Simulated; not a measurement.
# Gate voltage at the highest density: H-CC-H chair under graphene, AC

A layer charged from two gates alike needs a voltage that grows with the carrier density; the slope is e over the total capacitance.

Set-up. Plane waves with PAW datasets (the program's set soft_2), PBE-D3(BJ); isolated slab, charged sheets 6 Å from the outer atoms behind model barriers, atoms held, Fermi-Dirac smearing of 0.05 eV. The voltage is that of the gates (their mean) against the layer's Fermi level, from the uncharged case, which has no gap over 0.05 eV.

```tsv
run	added electrons (10¹³ per cm²)	gate voltage (V)
run 1	0.50	0.36
run 2	2.00	1.38
run 3	6.00	?
```

**Question.** What value belongs in the row marked “?”, and how far can the other rows tell?

Two rows fix a line: slope = (1.38 − 0.36) / (2.00 − 0.50) = 0.6800, intercept 0.0200. The capacitance is 1.602/0.6800 = 2.36 µF/cm², against 2.95 µF/cm² for plates 6 Å apart in vacuum on both sides. At 6.00 it gives 0.6800 × 6.00 + 0.0200 = 4.10 V, beyond the rows fitted. Rounding of the rows alone allows about ±0.032 V there; two rows can't show whether the line holds.

The run itself gives 3.82 V: a miss of −0.28 V, or 7.3 % of the value. The capacitance rises towards the highest density.

**Limits.** The gates are model sheets, not atoms, and low densities sample few k-points.

Wall times in the study that this comes from, which may hold more runs than are used here (PBE-D3(BJ), HC2, 6 atoms, cutoff 420 eV), all on 4 threads of Arm Neoverse V2, shared host:

| run | charge | k-mesh | wall time |
| --- | --- | --- | --- |
| cell relaxation | 0 | 18×18×1 | 14 s |
| SCF, bands and DOS | 0 | 84×84×1 | 74 s |
| SCF and bands | -0.00269 | 84×84×1 | 85 s |
| SCF and bands | +0.00269 | 84×84×1 | 84 s |
| SCF and bands | -0.01076 | 84×84×1 | 86 s |
| SCF and bands | +0.01076 | 84×84×1 | 88 s |
| SCF, bands and DOS | -0.03228 | 84×84×1 | 91 s |
| SCF, bands and DOS | +0.03228 | 84×84×1 | 89 s |
| relaxation of atoms | +0.03228 | 24×24×1 | 17 s |
| relaxation of atoms | -0.03228 | 24×24×1 | 15 s |

[Logs are printed without paths, hosts, clocks, repeated set-up lines and the standing remarks that a program may print on its own settings, such as how far it seeks lower states.]
